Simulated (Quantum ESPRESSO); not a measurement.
# Quadrupole interaction in Al2O3

```xyz
10
Lattice="5.8964 -1.4537 0.0000 5.8964 1.4537 0.0000 -1.3644 0.0000 5.4469" Properties=species:S:1:pos:R:3 pbc="T T T"
Al    10.4471     0.0000     1.1131
Al    -0.0187     0.0000     4.3338
Al     7.3269     0.0000     1.7292
Al     3.1015     0.0000     3.7177
O      8.6822     0.0000     4.8531
O      1.7461     0.0000     0.5938
O      4.9397     0.0000     4.0440
O      5.4886     0.0000     1.4028
O      1.2724     0.0000     3.0879
O      9.1559     0.0000     2.3590
```
The geometry is a computed Materials Project entry, not a measured one. It is Al2O3 in C2/m; whether this form has been observed was not checked. Stability against distortions was not tested. Forces on the atoms reach 0.17 eV/Å at this level.

Computed: field gradients by the PAW reconstruction of the field gradient on a scalar-relativistic PBE ground state (a modified build of Quantum ESPRESSO, JTH datasets), 22.5 Ha, k-mesh 8×8×4 through Γ.

| site | site symmetry | Vzz (10²¹ V/m²) | η_Q | ∣C_Q∣ (MHz) |
|---|---|---|---|---|
| Al1 (atoms 1, 2) | m | 1.64 | 0.52 | 5.81 (²⁷Al) |
| Al2 (atoms 3, 4) | m | 0.87 | 0.09 | 3.09 (²⁷Al) |
| O1 (atoms 5, 6) | m | -4.87 | 0.18 | 3.01 (¹⁷O) |
| O2 (atoms 7, 8) | m | -6.61 | 0.30 | 4.09 (¹⁷O) |
| O3 (atoms 9, 10) | m | 1.73 | 0.24 | 1.07 (¹⁷O) |

Quadrupole moments taken as inputs (sizes, barn, from the tables of PySCF and pymatgen): ²⁷Al 0.1466, ¹⁷O 0.0256.

Principal values are ordered |Vxx| ≤ |Vyy| ≤ |Vzz|, η = (Vxx − Vyy)/Vzz, and C_Q = eQVzz/h is given by its size. Cores are frozen. Against all-electron runs on small test molecules, this scheme's |Vzz| missed by −7 % on Al, −2 to +6 % on O.
